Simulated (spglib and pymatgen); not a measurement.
## KCr2FeO8 structure problem

```cif
data_Cr4Fe2K2O16
_chemical_formula_sum 'K2 Cr4 Fe2 O16'
_space_group_name_H-M_alt 'C2/m'
_space_group_IT_number 12
_space_group_name_Hall '-C 2y'
_cell_length_a 8.89218
_cell_length_b 5.55765
_cell_length_c 7.88255
_cell_angle_alpha 90.000
_cell_angle_beta 93.895
_cell_angle_gamma 90.000
loop_
_atom_site_label
_atom_site_type_symbol
_atom_site_symmetry_multiplicity
_atom_site_Wyckoff_symbol
_atom_site_fract_x
_atom_site_fract_y
_atom_site_fract_z
_atom_site_occupancy
K1 K 2 c 0.50000 0.50000 0.50000 1
Cr1 Cr 4 i 0.36870 0.00000 0.20630 1
Fe1 Fe 2 a 0.00000 0.00000 0.00000 1
O1 O 4 i 0.31295 0.00000 0.39810 1
O2 O 4 i 0.22245 0.00000 0.06330 1
O3 O 8 j 0.47335 0.24965 0.18080 1
```

Problem. Treat the ions as point charges K +1, Cr +6, Fe +3, O -2: what are the Madelung potentials and the lattice sum per formula unit?

Solution. Ewald energy -661.35 eV per KCr2FeO8 (-63811 kJ/mol). Potentials: K (2c) -12.66 V, Cr (4i) -61.47 V, Fe (2a) -35.15 V, O (4i at 0.313, 0.000, 0.398) 26.77 V, O (4i at 0.222, 0.000, 0.063) 30.49 V, O (8j) 29.74 V (zero of potential: the cell average). This is the point-charge term alone, without repulsion, polarisation or covalency.

Structure: Materials Project mp-558367, relaxed with DFT. (spglib and pymatgen; tolerance 0.01 Å.)
